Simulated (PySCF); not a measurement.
Gas-phase reaction: 6 SiH₂ + N ⇌ trisilylamine + 3 SiH

Energies from PySCF, thermal terms from the rigid-rotor harmonic-oscillator model, ideal gas at 1 bar. † marks an energy on the PBE0/def2-TZVP geometry and frequencies; other levels use their own. CCSD(T) freezes the core. 6-31G* has spherical d functions here. Open shells (unrestricted): N (multiplicity 4), SiH (multiplicity 2); the rest are closed-shell singlets. Spin-orbit splitting is ignored; it lowers the true energy and changes the entropy of SiH. B3LYP is the form with VWN-RPA correlation. CCSD(T) isn't extrapolated to the basis-set limit.

```tsv
level	ΔH°(298 K), kJ
B3LYP/6-31G*	-987
CCSD(T)/def2-SVP†	[?]
HF/6-31G*	-823
PBE/def2-TZVP†	[?]
r2SCAN/def2-TZVP†	-1120
ωB97X-V/def2-TZVP†	[?]
```

Some entries are withheld; supply them.


- CCSD(T)/def2-SVP†, ΔH°(298 K), kJ: -954
- PBE/def2-TZVP†, ΔH°(298 K), kJ: -1073
- ωB97X-V/def2-TZVP†, ΔH°(298 K), kJ: -1080
